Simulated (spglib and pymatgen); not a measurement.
## Pd3S in Cmcm

Space group Cmcm (No. 63); a = 7.369 Å, b = 5.350 Å, c = 6.416 Å, α = β = γ = 90.00°

```json
[
 {"atom": "Pd", "site": "8g", "symmetry": "..m", "x": "0.1947", "y": "0.1541", "z": "0.2500"},
 {"atom": "Pd", "site": "4b", "symmetry": "2/m..", "x": "0.0000", "y": "0.5000", "z": "0.0000"},
 {"atom": "S", "site": "4c", "symmetry": "m2m", "x": "0.0000", "y": "0.1917", "z": "0.7500"}
]
```

Task: Describe the stacking of atomic layers parallel to (010) and the surface mesh of an ideal cut.

Result: Surface mesh 6.416 Å × 7.369 Å, angle 90.0°, area 47.28 Å². The stacking repeats (up to a lateral shift) every 2.675 Å. Layers (atoms within 0.1 Å grouped), per mesh:

```csv
layer,height (Å),atoms,gap to next (Å)
1,0.00,Pd2,0.20
2,0.20,S,0.62
3,0.83,S,0.20
4,1.03,Pd2,0.82
5,1.85,Pd2,0.82
```

Coordinates from mp-558378 of the Materials Project (computed, not measured). Analysis: spglib and pymatgen, 0.01 Å.
